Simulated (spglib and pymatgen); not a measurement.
**Cu$_{7}$As$_{6}$(PbO$_{12}$)$_{2}$ in P-1**

Space group P-1 (No. 2); a = 5.245 Å, b = 8.505 Å, c = 11.431 Å, α = 90.57°, β = 90.86°, γ = 93.26°

```csv
atom,site,symmetry,x,y,z
Cu,2i,1,0.9815,0.2829,0.1659
Cu,2i,1,0.0325,0.0796,0.6806
Cu,1a,-1,0.0000,0.0000,0.0000
Cu,1e,-1,0.5000,0.5000,0.0000
Cu,1f,-1,0.5000,0.0000,0.5000
As,2i,1,0.0242,0.6597,0.1145
As,2i,1,0.0344,0.7298,0.5520
As,2i,1,0.4846,0.0798,0.2205
Pb,2i,1,0.4986,0.5388,0.3316
O,2i,1,0.8837,0.2176,0.0018
O,2i,1,0.2313,0.0978,0.1229
O,2i,1,0.6254,0.2701,0.2252
O,2i,1,0.8142,0.0818,0.4183
O,2i,1,0.3272,0.0196,0.3504
O,2i,1,0.7043,0.6033,0.1233
O,2i,1,0.2696,0.6078,0.5139
O,2i,1,0.1902,0.2481,0.5559
O,2i,1,0.1115,0.3400,0.3214
O,2i,1,0.1270,0.7449,0.2441
O,2i,1,0.1973,0.4905,0.1012
O,2i,1,0.2898,0.0497,0.8153
```

Task: Generate every atomic position in the conventional cell.

Result: 39 atoms, in fractional coordinates:

```tsv
atom	x	y	z
Cu	0.0185	0.7171	0.8341
Cu	0.9815	0.2829	0.1659
Cu	0.0325	0.0796	0.6806
Cu	0.9675	0.9204	0.3194
Cu	0.0000	0.0000	0.0000
Cu	0.5000	0.5000	0.0000
Cu	0.5000	0.0000	0.5000
As	0.0242	0.6597	0.1145
As	0.9758	0.3403	0.8855
As	0.0344	0.7298	0.5520
As	0.9656	0.2702	0.4480
As	0.4846	0.0798	0.2205
As	0.5154	0.9202	0.7795
Pb	0.4986	0.5388	0.3316
Pb	0.5014	0.4612	0.6684
O	0.1163	0.7824	0.9982
O	0.8837	0.2176	0.0018
O	0.2313	0.0978	0.1229
O	0.7687	0.9022	0.8771
O	0.3746	0.7299	0.7748
O	0.6254	0.2701	0.2252
O	0.1858	0.9182	0.5817
O	0.8142	0.0818	0.4183
O	0.3272	0.0196	0.3504
O	0.6728	0.9804	0.6496
O	0.2957	0.3967	0.8767
O	0.7043	0.6033	0.1233
O	0.2696	0.6078	0.5139
O	0.7304	0.3922	0.4861
O	0.1902	0.2481	0.5559
O	0.8098	0.7519	0.4441
O	0.1115	0.3400	0.3214
O	0.8885	0.6600	0.6786
O	0.1270	0.7449	0.2441
O	0.8730	0.2551	0.7559
O	0.1973	0.4905	0.1012
O	0.8027	0.5095	0.8988
O	0.2898	0.0497	0.8153
O	0.7102	0.9503	0.1847
```

Coordinates from mp-554606 of the Materials Project (computed, not measured). Analysis: spglib and pymatgen, 0.01 Å.
